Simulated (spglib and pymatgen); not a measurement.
```cif
data_Bi2Cl2F16
_chemical_formula_sum 'Bi2 Cl2 F16'
_space_group_name_H-M_alt 'P-1'
_space_group_IT_number 2
_space_group_name_Hall '-P 1'
_cell_length_a 5.08753
_cell_length_b 5.67412
_cell_length_c 10.51415
_cell_angle_alpha 90.984
_cell_angle_beta 94.950
_cell_angle_gamma 93.136
loop_
_atom_site_label
_atom_site_type_symbol
_atom_site_symmetry_multiplicity
_atom_site_Wyckoff_symbol
_atom_site_fract_x
_atom_site_fract_y
_atom_site_fract_z
_atom_site_occupancy
Bi1 Bi 1 b 0.00000 0.00000 0.50000 1
Bi2 Bi 1 a 0.00000 0.00000 0.00000 1
Cl1 Cl 2 i 0.57740 0.60450 0.25010 1
F1 F 2 i 0.82690 0.17040 0.35310 1
F2 F 2 i 0.69880 0.05680 0.60550 1
F3 F 2 i 0.40560 0.54900 0.11730 1
F4 F 2 i 0.37460 0.46810 0.33480 1
F5 F 2 i 0.88510 0.28940 0.08650 1
F6 F 2 i 0.34910 0.04270 0.10450 1
F7 F 2 i 0.12700 0.21190 0.85530 1
F8 F 2 i 0.18300 0.31900 0.56990 1
```

How many optical modes are there at Γ, of which symmetry, and which show in IR and Raman spectra?

Point group -1, 20 atoms in the primitive cell, 60 modes. Γ = 27Ag + 33Au. Acoustic: 3Au. IR active: 30Au. Raman active: 27Ag. Silent: none. (Labels as in phonopy's character tables, standard setting.)

Structure: Materials Project mp-28194, relaxed with DFT. (spglib and pymatgen; tolerance 0.01 Å.)
